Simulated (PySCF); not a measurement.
Gas-phase reaction: W2O6 + 4 F2 = 2 WOF4 + 2 O2

Computed with PySCF (xtb for GFN2) and rigid-rotor harmonic-oscillator thermochemistry at 1 bar. † marks an energy on the PBE0/def2-TZVP geometry and frequencies; other levels use their own. MP2 freezes the core. Open shells (unrestricted): O2 (multiplicity 3); the rest are closed-shell singlets. GFN2 has no spin-polarisation term. W: scalar-relativistic def2 core potential, no spin-orbit coupling. W2O6: computed as isolated molecules; such fragments, hydroxides, amides, oligomers or adducts are transient or little studied in the gas. MP2 isn't extrapolated to the basis-set limit.

| level | ΔH°(298 K), kJ |
|---|---|
| GFN2-xTB | ___ |
| M06-2X/def2-TZVP† | -1736 |
| MP2/def2-SVP† | ___ |
| PBE/def2-SVP | -1757 |
| PBE0/def2-QZVP† | -1758 |

Problem. What belongs in the gaps?

Solution. 
- GFN2-xTB, ΔH°(298 K), kJ: -1732
- MP2/def2-SVP†, ΔH°(298 K), kJ: -1717
